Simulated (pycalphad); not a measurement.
An equivalent pycalphad script:

```python
from pycalphad import Database, equilibrium, calculate, variables as v
import numpy as np
db = Database('COST507.tdb')
comps = ['W', 'AL', 'VA']
phases = ['AL12W', 'AL2W', 'AL4W', 'AL5W', 'AL77W23', 'AL7W3', 'BCC_A2', 'FCC_A1', 'LIQUID']
eq = equilibrium(db, comps, phases, {v.X('AL'): 0.0429, v.T: np.arange(3050, 499, -100), v.P: 101325, v.N: 1}, output=['HM', 'SM'])
```

Computed with pycalphad from the COST 507 light-alloy database (1999), at 1 atm. No gas phase is included, though pure Al would boil below 2777 °C. The data set is of 1999 and partly superseded. Amounts are mole fractions of atoms.

Results at three of the temperatures:

```
T = 2850.00 K, P = 101325 Pa, N = 1 mol of atoms
G = -198843 J/mol, H = 77522 J/mol, S = 96.97 J/(mol K)  (SER reference)
chemical potentials (J/mol): W -197740, Al -223450
phase             fraction       x(W)      x(Al)
BCC_A2              1.0000     0.9571     0.0429
```

```
T = 1750.00 K, P = 101325 Pa, N = 1 mol of atoms
G = -100959 J/mol, H = 39681 J/mol, S = 80.37 J/(mol K)  (SER reference)
chemical potentials (J/mol): W -100232, Al -117188
phase             fraction       x(W)      x(Al)
BCC_A2              1.0000     0.9571     0.0429
```

```
T = 1250.00 K, P = 101325 Pa, N = 1 mol of atoms
G = -63134 J/mol, H = 24995 J/mol, S = 70.50 J/(mol K)  (SER reference)
chemical potentials (J/mol): W -62576, Al -75595
phase             fraction       x(W)      x(Al)
BCC_A2              1.0000     0.9571     0.0429
```

Changes of the phase set, refined by bisection:

```
T (°C)  phases above  phases below
------  ------------  ------------
416.4            bcc    AL4W + bcc
```

Database names, with the compositions (at.%) that they take in these runs: AL4W: Al 80 W 20. BCC_A2 is bcc.
